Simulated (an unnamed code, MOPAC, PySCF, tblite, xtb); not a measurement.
System: H₂N (cation, charge +1), triplet: map of symmetric stretch and bend. Scanned: N-H bond length and H-N-H angle.

Levels: GFN2-xTB, 300 K electronic temperature (tblite); UHF/def2-SVP (PySCF); FCI/def2-SVP = full CI/def2-SVP, frozen core in the unnamed code; UHF/def2-SVP (unnamed code); MP2/def2-SVP = MP2 on UHF/def2-SVP, frozen core (unnamed code); CCSD/def2-SVP = CCSD on UHF/def2-SVP, frozen core (unnamed code); CCSD(T)/def2-SVP = CCSD(T) on UHF/def2-SVP, frozen core (unnamed code); CASSCF(6,6)/def2-SVP (unnamed code); MRCISD+Q/def2-SVP = FIC MRCISD+Q on CASSCF(6,6)/def2-SVP, frozen core (unnamed code); NEVPT2/def2-SVP = SC NEVPT2 on CASSCF(6,6)/def2-SVP, frozen core (unnamed code); NEVPT4(SD)/def2-SVP = FIC NEVPT4(SD) on CASSCF(6,6)/def2-SVP, frozen core (unnamed code); CCSDT/def2-SVP = CCSDT on UHF/def2-SVP, frozen core (unnamed code); CCSDT(Q)/def2-SVP = unnamed code with CCSDT(Q) on UHF/def2-SVP, frozen core; UKS-B3LYP/def2-SVP = unrestricted B3LYP/def2-SVP (unnamed code); UKS-CAM-B3LYP/def2-SVP = unrestricted CAM-B3LYP/def2-SVP (unnamed code); UKS-PBE/def2-SVP = unrestricted PBE/def2-SVP (unnamed code); PM7, unrestricted, heats of formation (MOPAC); PM6, unrestricted, heats of formation (MOPAC); GFN1-xTB (xtb); UKS-B3LYP/6-31G* = unrestricted B3LYP/6-31G*, spherical d (PySCF); UHF/6-31G* = unrestricted Hartree-Fock/6-31G*, spherical d run with PySCF; UKS-B3LYP/6-311+G** = unrestricted B3LYP/6-311+G**, spherical d (PySCF 2.14.0); UKS-LDA (SVWN5)/6-31G* = unrestricted LDA (SVWN5)/6-31G*, spherical d run with PySCF 2.14.0.

Energies in eV at chosen points (x: N-H bond length (Å); y: H-N-H angle (°)), relative to x = 1.08, y = 160.59:

```
method                  (1.28, 92.03)  (1.02, 82.44)  (0.88, 160.59)  (0.93, 92.03)  (0.93, 139.33)  (1.39, 98.15)  (1.28, 98.15)
----------------------  -------------  -------------  --------------  -------------  --------------  -------------  -------------
GFN2-xTB                        1.708          1.311           1.195          1.594           0.557          2.251          1.579
UHF                             2.855          2.079           1.234          2.003           0.451          3.693          2.549
FCI/def2-SVP                    2.457          2.043           1.446          2.136           0.626          3.161          2.183
UHF/def2-SVP                    2.855          2.079           1.234          2.003           0.451          3.693          2.549
MP2/def2-SVP                    2.556          2.018           1.373          2.067           0.560          3.325          2.273
CCSD/def2-SVP                   2.494          2.047           1.431          2.130           0.615          3.217          2.217
CCSD(T)/def2-SVP                2.468          2.044           1.442          2.135           0.623          3.177          2.193
CASSCF(6,6)/def2-SVP            2.335          1.990           1.501          2.111           0.657          3.019          2.069
MRCISD+Q/def2-SVP               2.470          2.044           1.440          2.135           0.623          3.179          2.196
NEVPT2/def2-SVP                 2.457          2.066           1.462          2.165           0.642          3.151          2.181
NEVPT4(SD)/def2-SVP             2.468          2.046           1.444          2.138           0.626          3.175          2.194
CCSDT/def2-SVP                  2.462          2.044           1.444          2.137           0.625          3.167          2.187
CCSDT(Q)/def2-SVP               2.459          2.044           1.445          2.137           0.626          3.162          2.184
UKS-B3LYP/def2-SVP              2.403          2.118           1.467          2.231           0.689          3.036          2.123
UKS-CAM-B3LYP/def2-SVP          2.444          2.137           1.482          2.252           0.700          3.103          2.162
UKS-PBE/def2-SVP                2.278          2.088           1.560          2.262           0.759          2.874          2.007
PM7                             2.988          2.498           0.049          1.948           0.038          3.535          2.667
PM6                             2.626          1.942           0.183          1.533           0.029          3.314          2.355
GFN1-xTB                        2.009          1.391           1.057          1.486           0.413          2.717          1.810
UKS-B3LYP/6-31G*                2.463          2.158           1.332          2.169           0.570          3.076          2.172
UHF/6-31G*                      2.938          2.145           1.069          1.954           0.328          3.742          2.623
UKS-B3LYP/6-311+G**             2.449          2.112           1.286          2.137           0.558          3.078          2.166
UKS-LDA (SVWN5)/6-31G*          2.308          2.195           1.550          2.318           0.745          2.859          2.022
```
